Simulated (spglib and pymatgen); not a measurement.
Space group C2/m (No. 12); a = 7.4530 Å, b = 10.3386 Å, c = 3.9326 Å, α = 90.00°, β = 90.27°, γ = 90.00°

```tsv
atom	site	symmetry	x	y	z
Ba	4e	-1	0.2500	0.2500	0.0000
Au	2c	2/m	0.5000	0.5000	0.5000
Au	2d	2/m	0.0000	0.5000	0.5000
O	4i	m	0.2468	0.0000	0.2718
O	4h	2	0.5000	0.1989	0.5000
```

**Question.** List the spots of the zero-order Laue zone for the beam along [112].

**Answer.** one of each Friedel pair, out to 0.93 1/Å (kinematic intensities, thin crystal, no double diffraction; above 0.5 % of the strongest):

```csv
hkl,g (1/Å),d (Å),I (%)
1 1 -1,0.303,3.302,1.8
0 2 -1,0.320,3.130,90
2 -2 0,0.331,3.023,67
2 0 -1,0.369,2.711,100
1 -3 1,0.409,2.446,2.6
2 -4 1,0.536,1.867,49
2 2 -2,0.606,1.651,39
4 -2 -1,0.624,1.604,31
0 4 -2,0.639,1.565,29
4 -4 0,0.662,1.511,41
3 -5 1,0.679,1.472,1.3
4 0 -2,0.738,1.356,25
2 -6 2,0.818,1.223,26
4 -6 1,0.831,1.203,21
2 4 -3,0.895,1.117,18
6 -4 -1,0.928,1.078,15
```

Structure: Materials Project mp-997009, relaxed with DFT. Worked out with spglib and pymatgen to 0.01 Å.
